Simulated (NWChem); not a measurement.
System: C₂H₂BF; SMILES C#CBF

Results from NWChem. All runs use the structure optimised with PBE0/def2-SVP. Static field.

```tsv
level	isotropic polarisability (bohr³)	anisotropy (bohr³)
PBE/def2-SVPD	(withheld)	(withheld)
B3LYP/def2-SVPD	37.4	26.9
LC-BLYP (range parameter 0.33 per bohr)/def2-SVPD	37.3	26.0
CAM-B3LYP/def2-SVPD	36.8	26.0
```

Question: Some entries are withheld; supply them.

Answer: 
- PBE/def2-SVPD, isotropic polarisability (bohr³): 38.4
- PBE/def2-SVPD, anisotropy (bohr³): 28.3
